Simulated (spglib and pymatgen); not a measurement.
Space group Pnma (No. 62); a = 6.549 Å, b = 4.239 Å, c = 9.889 Å, α = 90.00°, β = 90.00°, γ = 90.00°

| atom | site | symmetry | x | y | z |
|---|---|---|---|---|---|
| Lu | 4c | .m. | 0.2218 | 0.7500 | 0.1647 |
| Zn | 4c | .m. | 0.0377 | 0.2500 | 0.3977 |
| Zn | 4c | .m. | 0.4203 | 0.2500 | 0.3518 |
| Zn | 4c | .m. | 0.2170 | 0.2500 | 0.9575 |

The cell is strained by +3 % along [111]; perpendicular directions and fractional coordinates are kept.

**Question.** What space group results, and how do the sites split?

**Answer.** Triclinic, point group -1 (order 2, from 8), Pearson symbol aP16. (No energy is implied.) Sites in one of the equivalent settings:

Space group P-1 (No. 2); a = 4.2536 Å, b = 6.6025 Å, c = 10.0728 Å, α = 88.61°, β = 89.10°, γ = 89.40°

```tsv
atom	site	symmetry	x	y	z
Lu	2i	1	0.2500	0.2782	0.6647
Lu	2i	1	0.7500	0.2218	0.1647
Zn	2i	1	0.2500	0.5377	0.1023
Zn	2i	1	0.2500	0.0377	0.3977
Zn	2i	1	0.2500	0.9203	0.1482
Zn	2i	1	0.2500	0.4203	0.3518
Zn	2i	1	0.2500	0.2170	0.9575
Zn	2i	1	0.7500	0.2830	0.4575
```

Coordinates from mp-1190019 of the Materials Project (computed, not measured). Worked out with spglib and pymatgen to 0.01 Å.
